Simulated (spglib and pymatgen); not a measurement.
# Hf₁₀MnSb₅ in I422

```cif
data_Hf20Mn2Sb10
_chemical_formula_sum 'Hf20 Mn2 Sb10'
_space_group_name_H-M_alt 'I422'
_space_group_IT_number 97
_space_group_name_Hall 'I 4 2'
_cell_length_a 10.99244
_cell_length_b 10.99244
_cell_length_c 5.55267
_cell_angle_alpha 90.000
_cell_angle_beta 90.000
_cell_angle_gamma 90.000
loop_
_atom_site_label
_atom_site_type_symbol
_atom_site_symmetry_multiplicity
_atom_site_Wyckoff_symbol
_atom_site_fract_x
_atom_site_fract_y
_atom_site_fract_z
_atom_site_occupancy
Hf1 Hf 16 k 0.21780 0.07619 0.25963 1
Hf2 Hf 4 c 0.00000 0.50000 0.00000 1
Mn1 Mn 2 b 0.00000 0.00000 0.50000 1
Sb1 Sb 8 j 0.16412 0.33588 0.25000 1
Sb2 Sb 2 a 0.00000 0.00000 0.00000 1
```

Task: How many optical modes are there at Γ, of which symmetry, and which show in IR and Raman spectra?

Result: Point group 422, 16 atoms in the primitive cell, 48 modes. Γ = 4A1 + 8A2 + 5B1 + 5B2 + 13E. Acoustic: A2 + E. IR active: 7A2 + 12E. Raman active: 4A1 + 5B1 + 5B2 + 12E. Silent: none. (Labels as in phonopy's character tables, standard setting.)

Coordinates from mp-1224484 of the Materials Project (computed, not measured). By spglib and pymatgen, symprec 0.01 Å.
